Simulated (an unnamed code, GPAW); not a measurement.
# Geometry or basis: what sets the conductance of naphthalene-2,6-dithiol between two Pt chains, part 2 of 4

Wanted: T(E) of naphthalene-2,6-dithiol between two Pt chains at a relaxed geometry in two programs, beside the unrelaxed structure.

GPAW 26.7.0 and the unnamed code; unnamed-code plane waves; relaxation of the junction with the lead ends held; PAW set soft_1 (the session's first sound run).

So far. Step 2 (Relaxation): The relaxation lowered the energy of the cell by 2.03 eV.

## (3) Plane-wave reference (PBE)

Plane waves give the reference curve, free of the bias of atom-centred orbitals.

This step: unnamed-code plane waves; Landauer transmission by layers, zero bias; PAW set soft_1 (unnamed code).

Input file input.yaml:

```yaml
crystal:
  lattice:
    - [12.8473275782, 0.0, 0.0]
    - [0.0, 9.3201518182, 0.0]
    - [0.0, 0.0, 46.3979924817]
  atoms:
    - { symbol: Pt, position: [0.5, 0.5, 0.0258631879] }
    - { symbol: Pt, position: [0.5, 0.5, 0.0775895638] }
    - { symbol: Pt, position: [0.5, 0.5, 0.1293159397] }
    - { symbol: Pt, position: [0.5, 0.5, 0.1810423156] }
    - { symbol: Pt, position: [0.5, 0.5, 0.2327686915] }
    - { symbol: Pt, position: [0.5, 0.5, 0.2844950674] }
    - { symbol: Pt, position: [0.406478986, 0.5548777474, 0.3274466386] }
    - { symbol: Pt, position: [0.4498718151, 0.5171203307, 0.3776158047] }
    - { symbol: S, position: [0.3554342445, 0.5296654853, 0.416279803] }
    - { symbol: H, position: [0.5728493205, 0.5363744772, 0.4433108938] }
    - { symbol: C, position: [0.406946884, 0.535657457, 0.4511915572] }
    - { symbol: C, position: [0.5118639981, 0.5365464923, 0.459675836] }
    - { symbol: H, position: [0.2467343393, 0.5377967885, 0.4665873805] }
    - { symbol: C, position: [0.3281963832, 0.5375750249, 0.4731776808] }
    - { symbol: H, position: [0.7071701622, 0.540749003, 0.481935423] }
    - { symbol: C, position: [0.5397348354, 0.5379460492, 0.4890056502] }
    - { symbol: C, position: [0.6458854865, 0.5395305014, 0.4982169598] }
    - { symbol: C, position: [0.3539738965, 0.5380921139, 0.5018245478] }
    - { symbol: C, position: [0.4601301985, 0.5376510057, 0.5110347946] }
    - { symbol: H, position: [0.2926859851, 0.5388627098, 0.5181061147] }
    - { symbol: C, position: [0.6716593413, 0.5395500924, 0.5268647483] }
    - { symbol: H, position: [0.7531178413, 0.5406514899, 0.5334549708] }
    - { symbol: C, position: [0.4880014228, 0.5368144235, 0.5403644948] }
    - { symbol: C, position: [0.5929196551, 0.5370751066, 0.5488528562] }
    - { symbol: H, position: [0.4270137892, 0.5361828317, 0.556728272] }
    - { symbol: S, position: [0.6444253769, 0.5320946476, 0.5837706232] }
    - { symbol: Pt, position: [0.5499833023, 0.5181849342, 0.6224237517] }
    - { symbol: Pt, position: [0.5933048333, 0.5562205533, 0.6725872716] }
    - { symbol: Pt, position: [0.5, 0.5, 0.7155049326] }
    - { symbol: Pt, position: [0.5, 0.5, 0.7672313085] }
    - { symbol: Pt, position: [0.5, 0.5, 0.8189576844] }
    - { symbol: Pt, position: [0.5, 0.5, 0.8706840603] }
    - { symbol: Pt, position: [0.5, 0.5, 0.9224104362] }
    - { symbol: Pt, position: [0.5, 0.5, 0.9741368121] }
kpoints:
  mp_grid: { grid: [1, 1, 2] }
hamiltonian:
  xc: pbe
  pseudopotentials: { kind: paw, paw: { folder: soft_1 } }
scf:
  occupations: { method: fermi_dirac, width: 0.1 }
output:
  transmission:
    leads: [[0, 1]]
    e_range: [-2, 2]
    de: 0.025
    kmesh: [1, 1]
    reduced_basis: true
  write_potential: true
  write_density: true
  volumetric_format: npy
```

Launch:

```console
$ dft run input.yaml --threads 4 --pin off --max-ram 8192MiB --backend cpu --events-out ev --progress --plain --runs-dir out
```

Numbers of over 12 decimals in the logs are rounded to 6 here.

The program printed:

```text
[...]
Crystal: 34 atoms, lattice volume = 5555.651 Å³
Basis set: ecut = 420 eV, 108683 PW (Γ)
Bands: 208, of which v1, the nominal top of the filled ones, is band 173 counted from 1 (172 counted from 0)
Symmetry: 1 space group operations
[...]
k-points: 2
[...]
SCF iter   1: F=—  HF=-204782.187919 eV  |F-HF|=—  |Δ(HF+E_count)|=         —  Δρ=3.26e-2  dr2=1.46e2  ethr=3.10e-3  ⟨swp⟩=9.0  Hψ=1819  notcnv=0  defer=1
[...]
SCF iter  14: F=-204763.652606 eV  HF=-204763.652606 eV  |F-HF|=3.26e-8  |Δ(HF+E_count)|=   2.05e-7  Δρ=4.64e-7  dr2=2.29e-8  ethr=2.89e-11  ⟨swp⟩=18.0  Hψ=1394  notcnv=0
SCF 1 converged in 14 iterations: F = -204763.652606 eV  dr2 = 2.29e-8
[...]
transmission: 8 of 77 steps passed
transmission: 16 of 77 steps passed
[...]
transmission: 77 of 77 steps passed
WARN: The output density's exchange-correlation potential varies sharply where the density is thin. Do not read a vacuum level from v_tot or v_xc, or from such a field of the output density. On a cell that repeats whose density bears no net charge and no dipole along the vacuum's axis use v_es (v_loc + v_h of the components); under efield.dipole_correction with no amplitude use v_es + v_field, which holds any externa [...]
SCF converged after 14 iterations
Free energy (F): -204763.652606 eV
[...]
Internal energy: -204762.587887 eV  (E = F + TS)
E sigma→0 (E₀):  -204763.120247 eV
Entropy (-TS):   -1.064719 eV (-31.315 meV/atom)
Fermi energy:    -4.247850 eV
[...]
--- Band table (eV) ---
  k-point 0: bands = [... 169 lower, -4.4495, -4.4207, -4.3468, -4.3132, -4.2304, -4.1164, -4.0904, -4.0194, ... 31 higher]
  k-point 1: bands = [... 169 lower, -4.4639, -4.3799, -4.3655, -4.2923, -4.2622, -4.1200, -4.1145, -3.9877, ... 31 higher]
--- Transmission ---
  basis      : 1053 plane waves across, 77 finite elements along
  points     : 1, standing for a mesh of 1 x 1
  filling    : by the input's occupations and mesh, since the crystals that have channels conduct as metals do. If one of these is a semiconductor, that mesh has misplaced its level
  energies   : 161 from -2.000000 to 2.000000 eV about the Fermi level, 0.025000 eV apart; the leads are filled to 0.000000 eV, and channels, transmission and decay are at 0.000000 eV
  crystal 0  : Pt1, at the sites [0, 1], period 2.4000 Å, over 28.80 Å; its Hamiltonian steps by up to 18.4 meV
    offset         : up to 0.0000 Å between an atom of the period and one for which it stands
    filled         : 2.8 meV under the level at which it is neutral
    channels       : 4.000000e0 a spin
    conductance    : 2.5883e14 S/m² at 300 K; may be off by some 0.0 % by where its bands' edges are placed, 0.0 % from the distance to neutral
  junction   : crystal 0 to crystal 0, 0.70 to 44.70 Å
    transmission   : 5.386984e-1 a spin
    conductance    : 3.7041e13 S/m² at 300 K (3.7023e13 on every other energy)
    error estimate : 0.0 % from the energy spacing and 0.0 % from band edges of the leads and from resonances (wavevectors taken as independent; lower de), 23.6 % from the steps of its leads' Hamiltonians or their offsets (lay more layers), 1.7 % from the distance to neutral
    resistance     : 2.3134e-2 Ω µm² beyond half of each lead's own
```

The job ended after 3.5 h (4 threads of Arm Neoverse V1, shared host; peak memory 6.8 GiB; 12 h of CPU time).

This step gave:

```
free energy                                             : -204763.6526 eV
lead level                                              : 0 eV from the Fermi level
transmission at the Fermi level (one spin)              : 0.5387
open channels of the lead at the Fermi level (one spin) : 4
step of the potential along the lead                    : 18.4 meV
offset of the lead                                      : 0 Å
filling of the lead less its bulk value, in size        : 2.8 meV
conductance                                             : 0.5724 G₀
```

One spin. Table of transmission, zone mean by energy, zero at the Fermi level:

energy (eV), transmission, zone mean and a bar:
```
   -2.000       0.94 ############################
   -1.800       0.82 #########################
   -1.600       0.43 #############
   -1.400       0.00 
   -1.275       0.97 #############################
   -1.200       0.10 ###
   -1.000       0.19 ######
   -0.800       0.44 #############
   -0.600       0.53 ################
   -0.400       0.97 #############################
   -0.375       1.00 ##############################
   -0.200       0.75 ######################
   -0.100       0.99 ##############################
    0.000       0.54 ################
    0.200       0.42 #############
    0.300       0.99 ##############################
    0.400       0.10 ###
    0.600       0.00 
    0.800       0.00 
    1.000       0.00 
    1.200       0.00 
    1.400       0.00 
    1.600       0.00 
    1.800       0.00 
    2.000       0.00
```

One spin. Open channels, zone mean against energy, zero at the Fermi level:

| energy (eV) | open channels, zone mean |
| --- | --- |
| -2.000 | 3 |
| -1.800 | 3 |
| -1.600 | 4 |
| -1.400 | 6 |
| -1.200 | 6 |
| -1.000 | 6 |
| -0.800 | 6 |
| -0.600 | 6 |
| -0.400 | 4 |
| -0.200 | 4 |
| 0.000 | 4 |
| 0.200 | 4 |
| 0.400 | 3 |
| 0.600 | 3 |
| 0.800 | 1 |
| 1.000 | 1 |
| 1.200 | 1 |
| 1.400 | 1 |
| 1.600 | 1 |
| 1.800 | 1 |
| 2.000 | 1 |

Crystal 0, spin -, k parallel (0, 0); distinct values, listed up to 1.5 1/Å. Im kz of the slowest decaying states against energy, zero at the Fermi level:

| energy (eV) | decay 1 (Å⁻¹) | decay 2 (Å⁻¹) | decay 3 (Å⁻¹) | decay 4 (Å⁻¹) |
| --- | --- | --- | --- | --- |
| -2.000 | 0.383 | 0.613 | 0.613 | 1.37 |
| -1.800 | 0.269 | 0.502 | 0.502 | 1.35 |
| -1.600 | 0.345 | 0.345 | 1.33 | 1.36 |
| -1.400 | 1.31 | 1.34 | 1.38 | 1.46 |
| -1.200 | 1.29 | 1.32 | 1.36 | 1.44 |
| -1.000 | 1.27 | 1.30 | 1.34 | 1.42 |
| -0.800 | 1.25 | 1.28 | 1.32 | 1.40 |
| -0.600 | 1.23 | 1.26 | 1.30 | 1.38 |
| -0.400 | 0.103 | 0.103 | 1.21 | 1.24 |
| -0.200 | 0.351 | 0.351 | 1.19 | 1.22 |
| 0.000 | 0.470 | 0.470 | 1.17 | 1.20 |
| 0.200 | 0.555 | 0.555 | 1.15 | 1.18 |
| 0.400 | 0.142 | 0.620 | 0.620 | 1.13 |
| 0.600 | 0.242 | 0.674 | 0.674 | 1.10 |
| 0.800 | 0.00479 | 0.0227 | 0.309 | 0.719 |
| 1.000 | 0.113 | 0.115 | 0.360 | 0.758 |
| 1.200 | 0.155 | 0.156 | 0.403 | 0.791 |
| 1.400 | 0.182 | 0.183 | 0.439 | 0.821 |
| 1.600 | 0.201 | 0.202 | 0.469 | 0.847 |
| 1.800 | 0.214 | 0.215 | 0.496 | 0.871 |
| 2.000 | 0.222 | 0.224 | 0.520 | 0.892 |

Crystal 0, spin -, k parallel (0, 0). Table of Re kz of states that move upwards by energy, zero at the Fermi level:

| energy (eV) | channel 1 (Å⁻¹) | channel 2 (Å⁻¹) | channel 3 (Å⁻¹) | channel 4 (Å⁻¹) | channel 5 (Å⁻¹) | channel 6 (Å⁻¹) |
| --- | --- | --- | --- | --- | --- | --- |
| -2.000 | -0.642 | -0.640 | 0.726 | - | - | - |
| -1.800 | -0.602 | -0.601 | 0.747 | - | - | - |
| -1.600 | -0.563 | -0.562 | 0.0560 | 0.768 | - | - |
| -1.400 | -0.525 | -0.524 | 0.164 | 0.165 | 0.283 | 0.790 |
| -1.200 | -0.488 | -0.487 | 0.397 | 0.436 | 0.436 | 0.814 |
| -1.000 | -0.452 | -0.450 | 0.486 | 0.615 | 0.615 | 0.839 |
| -0.800 | -0.415 | -0.414 | 0.561 | 0.780 | 0.780 | 0.868 |
| -0.600 | -0.378 | -0.377 | 0.625 | 0.903 | 0.961 | 0.961 |
| -0.400 | -0.341 | -0.340 | 0.680 | 0.944 | - | - |
| -0.200 | -0.303 | -0.302 | 0.727 | 0.997 | - | - |
| 0.000 | -0.264 | -0.263 | 0.766 | 1.07 | - | - |
| 0.200 | -0.222 | -0.221 | 0.799 | 1.17 | - | - |
| 0.400 | -0.176 | -0.175 | 0.827 | - | - | - |
| 0.600 | -0.121 | -0.119 | 0.852 | - | - | - |
| 0.800 | 0.874 | - | - | - | - | - |
| 1.000 | 0.895 | - | - | - | - | - |
| 1.200 | 0.914 | - | - | - | - | - |
| 1.400 | 0.933 | - | - | - | - | - |
| 1.600 | 0.951 | - | - | - | - | - |
| 1.800 | 0.968 | - | - | - | - | - |
| 2.000 | 0.985 | - | - | - | - | - |

The electrostatic potential energy of an electron (with the applied field's), less the Fermi level, planar mean oscillates, so the rows of the table below give means over windows of 2 Å about each position, cut where the curve ends. Its first 14 maxima inside the range that stand out by 2 % of the span (Å: eV): 2.5: 5.83, 4.8: 5.83, 7.2: 5.79, 9.6: 5.75, 12.0: 5.66, 14.2: 5.25, 16.4: 5.34, 18.4: 4.85, 20.2: 4.64, 22.0: 3.72, 24.4: 3.72, 26.2: 4.64, 28.0: 4.85, 30.0: 5.34. Its first 14 minima: 1.2: 4.55, 3.6: 4.55, 5.9: 4.53, 8.4: 4.48, 10.9: 4.44, 13.2: 4.29, 15.2: 4.18, 17.5: 3.99, 19.4: 4.26, 21.5: 3.52, 23.2: 2.99, 24.9: 3.52, 27.0: 4.26, 28.9: 3.99.

Electrostatic potential energy of an electron (with the applied field's), less the Fermi level, planar mean against z; means over each step:

| z (Å) | electrostatic potential energy of an electron (with the applied field's), less the Fermi level, planar mean (eV) |
| --- | --- |
| 0 | 5.32 |
| 2 | 5.26 |
| 4 | 5.13 |
| 6 | 5.05 |
| 8 | 5.07 |
| 10 | 5.16 |
| 12 | 5.14 |
| 14 | 4.71 |
| 16 | 4.80 |
| 18 | 4.40 |
| 20 | 4.30 |
| 22 | 3.54 |
| 24 | 3.43 |
| 26 | 4.15 |
| 28 | 4.41 |
| 30 | 4.81 |
| 32 | 4.68 |
| 34 | 5.06 |
| 36 | 5.02 |
| 38 | 5.00 |
| 40 | 5.10 |
| 42 | 5.25 |
| 44 | 5.32 |
| 46 | 5.03 |

The valence density, planar mean oscillates, so the rows of the table below give means over windows of 2.39 Å about each position, cut where the curve ends. Its first 14 maxima inside the range that stand out by 2 % of the span (Å: e/Å³): 1.2: 0.133, 3.6: 0.133, 5.9: 0.133, 8.4: 0.134, 10.7: 0.132, 13.2: 0.134, 15.2: 0.133, 17.5: 0.134, 19.1: 0.0327, 21.6: 0.0683, 23.2: 0.0872, 24.8: 0.0683, 27.3: 0.0327, 28.9: 0.134. Its first 14 minima: 2.5: 0.0154, 4.8: 0.0152, 7.2: 0.0154, 9.6: 0.0152, 12.0: 0.0155, 14.2: 0.0254, 16.4: 0.0161, 18.6: 0.0277, 20.0: 0.0268, 22.0: 0.0619, 24.4: 0.0619, 26.4: 0.0267, 27.8: 0.0277, 30.0: 0.0161.

Valence density, planar mean against z; means over each step:

| z (Å) | valence density, planar mean (e/Å³) |
| --- | --- |
| 1.20 | 0.0628 |
| 3.58 | 0.0629 |
| 5.97 | 0.0628 |
| 8.36 | 0.0628 |
| 10.75 | 0.0629 |
| 13.14 | 0.0648 |
| 15.53 | 0.0646 |
| 17.92 | 0.0678 |
| 20.31 | 0.0416 |
| 22.70 | 0.0755 |
| 25.09 | 0.0566 |
| 27.48 | 0.0412 |
| 29.87 | 0.0664 |
| 32.26 | 0.0837 |
| 34.65 | 0.0625 |
| 37.04 | 0.0624 |
| 39.43 | 0.0625 |
| 41.82 | 0.0624 |
| 44.21 | 0.0624 |

The largest of the program's own error estimates on the conductance is 24 %. T at the Fermi level is 0.539 of 4 open channels a spin, without spin-orbit coupling, which is large for these atoms.

(Part 2 of 4 ends here.)

[Logs are printed without paths, hosts, clocks, repeated set-up lines and the standing remarks that a program may print on its own settings, such as how far it seeks lower states.]

[Hosts, paths, dates, database ids (printed as entryN), source tags and the programs' standing remarks are cut or masked in the printed files.]
